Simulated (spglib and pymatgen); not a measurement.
```cif
data_In12Rb8
_chemical_formula_sum 'Rb8 In12'
_space_group_name_H-M_alt 'I4/mmm'
_space_group_IT_number 139
_space_group_name_Hall '-I 4 2'
_cell_length_a 6.91566
_cell_length_b 6.91566
_cell_length_c 15.93412
_cell_angle_alpha 90.000
_cell_angle_beta 90.000
_cell_angle_gamma 90.000
loop_
_atom_site_label
_atom_site_type_symbol
_atom_site_symmetry_multiplicity
_atom_site_Wyckoff_symbol
_atom_site_fract_x
_atom_site_fract_y
_atom_site_fract_z
_atom_site_occupancy
Rb1 Rb 4 e 0.00000 0.00000 0.39020 1
Rb2 Rb 4 d 0.00000 0.50000 0.25000 1
In1 In 8 i 0.00000 0.29544 0.00000 1
In2 In 4 e 0.00000 0.00000 0.14704 1
```

### Question
What layers does a cut along (101) meet, and what is the surface unit cell?

### Answer
Surface mesh 6.916 Å × 9.348 Å, angle 111.7°, area 60.06 Å². The stacking repeats (up to a lateral shift) every 6.344 Å. Layers (atoms within 0.1 Å grouped), per mesh:

| layer | height (Å) | atoms | gap to next (Å) |
|---|---|---|---|
| 1 | 0.00 | Rb | 0.60 |
| 2 | 0.60 | In | 0.29 |
| 3 | 0.89 | Rb | 0.65 |
| 4 | 1.54 | In | 0.93 |
| 5 | 2.48 | In2 | 0.93 |
| 6 | 3.41 | In | 0.65 |
| 7 | 4.06 | Rb | 0.29 |
| 8 | 4.35 | In | 0.60 |
| 9 | 4.95 | Rb | 1.39 |

Coordinates from mp-571505 of the Materials Project (computed, not measured). Worked out with spglib and pymatgen to 0.01 Å.
